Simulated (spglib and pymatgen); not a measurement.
Film: Sr2CoOsO6, I4/m (No. 87), a = b = 5.5579 Å, c = 8.1792 Å, α = β = γ = 90.00°.

Substrate: SrTiO3, Pm-3m (No. 221), a = b = c = 3.9127 Å, α = β = γ = 90.00°; face (111).

Problem. Find a small coincidence cell for low-index faces of Sr2CoOsO6 on SrTiO3 (111), and its misfit.

Solution. This is not unique; one that fits is lattice matching after Zur and McGill, cells up to 250 Å², about 3 % in length and 1 % in angle, strain as put on the film; geometry alone, chemistry at the interface ignored.

```tsv
film face	film meshes	substrate meshes	area (Å²)	side 1 (Å)	side 2 (Å)	angle (°)	strain 1 (%)	strain 2 (%)
(001)	7	8	212.1	5.53	38.34	90.0	-0.4	-1.5
(100)	none	–	–	–	–	–	–	–
(110)	none	–	–	–	–	–	–	–
(101)	3	3	79.5	5.53	14.64	79.1	-0.4	-3.0
```

SrTiO3: Coordinates from mp-5229 of the Materials Project (computed, not measured).

Coordinates from mp-1079403 of the Materials Project (computed, not measured). Worked out with spglib and pymatgen to 0.01 Å.
